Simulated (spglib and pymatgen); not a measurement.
Consider the following.

```
MnCu2SiS4
1.0
    7.50746     0.00000     0.00000
    0.00000     6.41333     0.00000
    0.00000     0.00000     6.18422
Mn Si Cu S
2 2 4 8
Direct
  0.00000   0.15483   0.33033
  0.50000   0.84517   0.83033
  0.50000   0.17558   0.33084
  0.00000   0.82442   0.83084
  0.25171   0.67751   0.32056
  0.24829   0.32249   0.82056
  0.74829   0.67751   0.32056
  0.75171   0.32249   0.82056
  0.50000   0.18766   0.98164
  0.00000   0.81234   0.48164
  0.73310   0.33609   0.44999
  0.76690   0.66391   0.94999
  0.26690   0.33609   0.44999
  0.23310   0.66391   0.94999
  0.00000   0.14308   0.94118
  0.50000   0.85692   0.44118
```

Question: Determine the space group and list the independent atoms.

Answer: Orthorhombic, point group mm2, Pearson symbol oP16; the primitive cell holds 16 atoms. Sites, in one of the equivalent choices of origin:

Space group Pmn2₁ (No. 31); a = 7.507 Å, b = 6.413 Å, c = 6.184 Å, α = β = γ = 90.00°

```csv
atom,site,symmetry,x,y,z
Mn,2a,m..,0.0000,0.1548,0.3303
Si,2a,m..,0.5000,0.1756,0.3308
Cu,4b,1,0.2517,0.6775,0.3206
S,2a,m..,0.0000,0.8123,0.4816
S,4b,1,0.2669,0.3361,0.4500
S,2a,m..,0.0000,0.1431,0.9412
```

Structure: Materials Project mp-12023, relaxed with DFT. Worked out with spglib and pymatgen to 0.01 Å.
